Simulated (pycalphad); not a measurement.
## Phase fractions of Ti-49.2Ta (at.%)

Source of the numbers: pycalphad with the COST 507 light-alloy database (1999); pressure 1 atm. The database dates from 1999; later assessments differ in places, in temperatures and in the compounds included. Amounts are mole fractions of atoms. Diffusion is slow at the low end, where real alloys seldom reach equilibrium.

```csv
T (K),liquid,bcc,hcp
2550,1.000,-,-
2400,0.438,0.562,-
900,-,1.000,-
750,-,0.640,0.360
600,-,0.545,0.455
```
